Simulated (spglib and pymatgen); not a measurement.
## CaZn5: one structure

A powder of CaZn5 is hexagonal.

Simulated powder pattern, Cu Kα1, λ = 1.54056 Å (kinematic, ideal powder, no thermal factors, no anomalous dispersion; the 18 strongest lines at most, above 1 %, up to 2θ = 90°):

```tsv
2θ (°)	I/Imax (%)
19.30	49
28.79	6.9
33.75	16
39.17	28
40.18	100
43.10	33
44.94	66
47.62	9.6
52.64	7.1
55.83	7.0
59.64	15
64.73	22
70.31	5.7
70.98	20
77.03	13
80.31	11
86.79	23
88.07	8.5
```

Task: Assign Miller indices and find the cell.

Result: Centring P, a = 5.307 Å, b = 5.307 Å, c = 4.194 Å, α = 90.00°, β = 90.00°, γ = 120.00°. Lines: 19.30° (1 0 -1 0), 28.79° (1 0 -1 1), 33.75° (1 1 -2 0), 39.17° (2 0 -2 0), 40.18° (1 1 -2 1), 43.10° (0002), 44.94° (2 0 -2 1), 47.62° (1 0 -1 2), 52.64° (2 1 -3 0), 55.83° (1 1 -2 2), 59.64° (2 0 -2 2), 64.73° (3 0 -3 1), 70.31° (2 1 -3 2), 70.98° (2 2 -4 0), 77.03° (1 1 -2 3), 80.31° (2 0 -2 3), 86.79° (2 2 -4 2), 88.07° (4 0 -4 1). The structure behind the pattern has space group P6/mmm (No. 191); the lines alone need not fix it.

The structure is the DFT-relaxed one (GGA, GGA+U or r2SCAN) of Materials Project entry mp-1734. Analysis: spglib and pymatgen, 0.01 Å.
